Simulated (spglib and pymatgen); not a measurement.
The cell below is in an arbitrary setting: basis, origin, orientation and order of atoms are not standard.

```
CELL_PARAMETERS angstrom
      0.05767     2.07908    -3.23776
      5.45960     3.84845     2.56848
      1.27608    -5.93564    -3.78876
ATOMIC_POSITIONS crystal
  Ge 0.64602 0.77915 0.83042
  Ge 0.14602 0.71661 0.29915
  Ge 0.64602 0.18534 0.23662
  Ge 0.64602 0.18534 0.83042
  Rh 0.14602 0.91649 0.09928
  Rh 0.64602 0.98319 0.43244
  Rh 0.64602 0.58332 0.43244
  Rh 0.14602 0.91649 0.69891
  Rh 0.64602 0.58332 0.03258
  Rh 0.14602 0.31686 0.09928
  Sm 0.14602 0.38328 0.63249
```

**Question.** Find the space group, the conventional cell and the occupied Wyckoff positions.

**Answer.** Hexagonal, point group -6m2, Pearson symbol hP11; the primitive cell holds 11 atoms. Sites, in one of the equivalent choices of origin:

Space group P-6m2 (No. 187); a = 7.156 Å, b = 7.156 Å, c = 3.848 Å, α = 90.00°, β = 90.00°, γ = 120.00°

| atom | site | symmetry | x | y | z |
|---|---|---|---|---|---|
| Sm | 1a | -6m2 | 0.0000 | 0.0000 | 0.0000 |
| Ge | 1c | -6m2 | 0.3333 | 0.6667 | 0.0000 |
| Ge | 3k | mm2 | 0.3959 | 0.1979 | 0.5000 |
| Rh | 3j | mm2 | 0.5332 | 0.0664 | 0.0000 |
| Rh | 3k | mm2 | 0.2000 | 0.4001 | 0.5000 |

Coordinates from mp-1103010 of the Materials Project (computed, not measured). Analysis: spglib and pymatgen, 0.01 Å.
